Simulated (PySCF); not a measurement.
Gas-phase reaction: Al(CH3)3 + C3H6 (propylene) ⇌ AlH + 2 C3H7 (i-propyl)

Method: PySCF energies plus ideal-gas RRHO corrections (1 bar). † marks an energy on the PBE0/def2-TZVP geometry and frequencies; other levels use their own. MP2 freezes the core. 6-31G* has spherical d functions here. Open shells (unrestricted): C3H7 (i-propyl) (multiplicity 2); the rest are closed-shell singlets. B3LYP is the form with VWN-RPA correlation. MP2 isn't extrapolated to the basis-set limit.

```
level               ΔH°(298 K), kJ
------------------  --------------
B3LYP/6-31G*                   403
B3LYP/def2-TZVP†               431
BLYP/def2-TZVP†         (withheld)
M06-2X/def2-TZVP†              465
MP2/def2-TZVPP†         (withheld)
PBE/def2-SVP                   426
PBE0/def2-QZVP†                436
PBE0/def2-SVP†                 419
r2SCAN/def2-TZVP†       (withheld)
ωB97M-V/def2-TZVP†      (withheld)
```

Task: Some entries are withheld; supply them.

Result: 
- BLYP/def2-TZVP†, ΔH°(298 K), kJ: 429
- MP2/def2-TZVPP†, ΔH°(298 K), kJ: 491
- r2SCAN/def2-TZVP†, ΔH°(298 K), kJ: 441
- ωB97M-V/def2-TZVP†, ΔH°(298 K), kJ: 459
